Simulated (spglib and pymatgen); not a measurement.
# La(BIr)4 in P4₂/n

```cif
data_B8Ir8La2
_chemical_formula_sum 'La2 B8 Ir8'
_space_group_name_H-M_alt 'P42/n :1'
_space_group_IT_number 86
_space_group_name_Hall 'P 4n -1n'
_cell_length_a 7.72486
_cell_length_b 7.72486
_cell_length_c 3.97242
_cell_angle_alpha 90.000
_cell_angle_beta 90.000
_cell_angle_gamma 90.000
loop_
_space_group_symop_operation_xyz
  'x, y, z'
  '-y+1/2, x+1/2, z+1/2'
  '-x, -y, z'
  'y+1/2, -x+1/2, z+1/2'
  '-x+1/2, -y+1/2, -z+1/2'
  'y, -x, -z'
  'x+1/2, y+1/2, -z+1/2'
  '-y, x, -z'
loop_
_atom_site_label
_atom_site_type_symbol
_atom_site_symmetry_multiplicity
_atom_site_Wyckoff_symbol
_atom_site_fract_x
_atom_site_fract_y
_atom_site_fract_z
_atom_site_occupancy
La1 La 2 b 0.00000 0.00000 0.50000 1
B1 B 8 g 0.15827 0.72026 0.10568 1
Ir1 Ir 8 g 0.10930 0.34109 0.10606 1
```

Task: What layers does a cut along (001) meet, and what is the surface unit cell?

Result: Surface mesh 7.725 Å × 7.725 Å, angle 90.0°, area 59.67 Å². The stacking repeats (up to a lateral shift) every 3.972 Å. Layers (atoms within 0.1 Å grouped), per mesh:

```
layer  height (Å)   atoms  gap to next (Å)
-----  ----------  ------  ---------------
1            0.00  Ir2 B2             0.42
2            0.42      La             0.42
3            0.84  B2 Ir2             1.15
4            1.99  Ir2 B2             0.42
5            2.41      La             0.42
6            2.83  B2 Ir2             1.15
```

Coordinates from mp-9596 of the Materials Project (computed, not measured). By spglib and pymatgen, symprec 0.01 Å.
